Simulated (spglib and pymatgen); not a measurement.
## Sr2CrReO6: a form to analyse

This cell was written in a non-standard basis with a shifted origin.

```
CELL_PARAMETERS angstrom
      7.93020     7.93020     7.93020
      3.96510     3.96510     0.00000
      0.00000     3.96510     3.96510
ATOMIC_POSITIONS crystal
  Cr 0.04310 0.01384 0.09948
  O  0.29453 0.51098 0.59662
  O  0.29453 0.51098 0.09948
  O  0.29453 0.01384 0.59662
  O  0.79167 0.51670 0.09948
  O  0.79167 0.01384 0.60234
  O  0.79167 0.51670 0.60234
  Re 0.54310 0.01384 0.09948
  Sr 0.29310 0.01384 0.09948
  Sr 0.79310 0.01384 0.09948
```

Problem. Find the space group, the conventional cell and the occupied Wyckoff positions.

Solution. Cubic, point group m-3m, Pearson symbol cF40; the primitive cell holds 10 atoms. Sites, in one of the equivalent choices of origin:

Space group Fm-3m (No. 225); a = b = c = 7.930 Å, α = β = γ = 90.00°

```tsv
atom	site	symmetry	x	y	z
Sr	8c	-43m	0.2500	0.2500	0.2500
Cr	4b	m-3m	0.5000	0.5000	0.5000
Re	4a	m-3m	0.0000	0.0000	0.0000
O	24e	4m.m	0.0000	0.0000	0.2486
```

Coordinates from mp-1205958 of the Materials Project (computed, not measured). Analysis: spglib and pymatgen, 0.01 Å.
